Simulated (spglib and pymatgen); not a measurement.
Space group Fmm2 (No. 42); a = 5.422 Å, b = 30.591 Å, c = 5.471 Å, α = β = γ = 90.00°

```
atom  site  symmetry       x       y       z
----  ----  --------  ------  ------  ------
Sr      8c       m..  0.0000  0.4178  0.0002
Sr      8c       m..  0.0000  0.2947  0.0000
Tl      4a       mm2  0.0000  0.0000  0.0268
Fe      8c       m..  0.0000  0.3514  0.4999
O       8c       m..  0.0000  0.4313  0.4939
O      16e         1  0.2497  0.1430  0.2501
O       8c       m..  0.0000  0.2870  0.4999
O       4a       mm2  0.0000  0.0000  0.4555
```

Q: How many optical modes are there at Γ, of which symmetry, and which show in IR and Raman spectra?

A: Point group mm2, 16 atoms in the primitive cell, 48 modes. Γ = 15A1 + 8A2 + 10B1 + 15B2. Acoustic: A1 + B1 + B2. IR active: 14A1 + 9B1 + 14B2. Raman active: 14A1 + 8A2 + 9B1 + 14B2. Silent: none. (Labels as in phonopy's character tables, standard setting.)

Structure: Materials Project mp-1218464, relaxed with DFT. (spglib and pymatgen; tolerance 0.01 Å.)
